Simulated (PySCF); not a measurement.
Gas-phase reaction: InCH3 + C3H8 + (CH3)3N ⇌ In(CH3)2NH2 + CH3C(CH3)2CH3

Computed with PySCF and rigid-rotor harmonic-oscillator thermochemistry at 1 bar. † marks an energy on the PBE0/def2-TZVP geometry and frequencies. MP2 and CCSD(T) freeze the core. All species are closed-shell singlets. B3LYP is the form with VWN-RPA correlation. In: scalar-relativistic def2 core potential, no spin-orbit coupling. InCH3, In(CH3)2NH2: computed as isolated molecules; such fragments, hydroxides, amides, oligomers or adducts are transient or little studied in the gas. MP2 isn't extrapolated to the basis-set limit. CCSD(T) isn't extrapolated to the basis-set limit.

```tsv
level	ΔH°(298 K), kJ
B3LYP/def2-TZVP†	?
CCSD(T)/def2-SVP†	-104
HF/def2-TZVP†	-79
M06-2X/def2-TZVP†	?
MP2/def2-TZVPP†	-155
PBE/def2-TZVP†	-104
r2SCAN/def2-TZVP†	?
LDA/def2-TZVP†	-142
ωB97X-V/def2-TZVP†	?
```

**Question.** Complete the blanks.

**Answer.** 
- B3LYP/def2-TZVP†, ΔH°(298 K), kJ: -84
- M06-2X/def2-TZVP†, ΔH°(298 K), kJ: -128
- r2SCAN/def2-TZVP†, ΔH°(298 K), kJ: -131
- ωB97X-V/def2-TZVP†, ΔH°(298 K), kJ: -136
